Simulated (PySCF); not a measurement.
Gas-phase reaction: 4 SiO2 + SiH4 → Si(OH)4 + 4 SiO

Method: PySCF energies plus ideal-gas RRHO corrections (1 bar). † marks an energy on the PBE0/def2-TZVP geometry and frequencies; other levels use their own. CCSD(T) freezes the core. 6-31G* has spherical d functions here. All species are closed-shell singlets. B3LYP is the form with VWN-RPA correlation. CCSD(T) isn't extrapolated to the basis-set limit; its ΔH°(298 K) is -686.9 kJ in def2-SVP and -645.3 kJ in def2-TZVPP. The harmonic model lacks anharmonicity and excited electronic states, which grow with temperature; levels with a mode under 35 cm⁻¹ are left out. Internal rotation in Si(OH)4 is treated as a harmonic vibration of one conformer, which makes the entropy rough. Warning, large T1 diagnostic: SiO, SiO2 (CCSD(T)/def2-SVP†).

ΔH° and ΔS° at 298 K: B3LYP/6-31G* -633 kJ, 38 J/K; CCSD(T)/def2-SVP† -687 kJ, 45 J/K; PBE/def2-SVP -557 kJ, 45 J/K.

Question: With the heat capacities included, give log10 K (1 bar) at 500, 600, 1400, 1600, 2500 K from B3LYP/6-31G*, CCSD(T)/def2-SVP†, PBE/def2-SVP.

Answer: 
| T (K) | B3LYP/6-31G* | CCSD(T)/def2-SVP† | PBE/def2-SVP |
|---|---|---|---|
| 500 | 68.2 | 74.2 | 60.6 |
| 600 | 57.2 | 62.3 | 50.9 |
| 1400 | 25.8 | 28.2 | 23.3 |
| 1600 | 22.8 | 25.0 | 20.7 |
| 2500 | 15.3 | 16.8 | 14.0 |
